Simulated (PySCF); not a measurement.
Gas-phase reaction: 2 GeF3 → GeF2 + GeF4

Computed with PySCF and rigid-rotor harmonic-oscillator thermochemistry at 1 bar. † marks an energy on the PBE0/def2-TZVP geometry and frequencies; other levels use their own. Open shells (unrestricted): GeF3 (multiplicity 2); the rest are closed-shell singlets. Ge: all electrons, no relativistic terms. GeF3: computed as isolated molecules; such fragments, hydroxides, amides, oligomers or adducts are transient or little studied in the gas.

r2SCAN/def2-TZVP† gives ΔH°(298 K) = -200 kJ.

Task: What do PBE0/def2-QZVP†, HF/def2-TZVP†, PBE0/def2-TZVP give?

Result: PBE0/def2-QZVP†: -212 kJ; HF/def2-TZVP†: -176 kJ; PBE0/def2-TZVP: -212 kJ. For scale, ΔH°(298 K) is -200 kJ at this level, -232 kJ at ωB97M-V/def2-TZVP†, and runs from -238 to -176 kJ over the 20 levels computed.
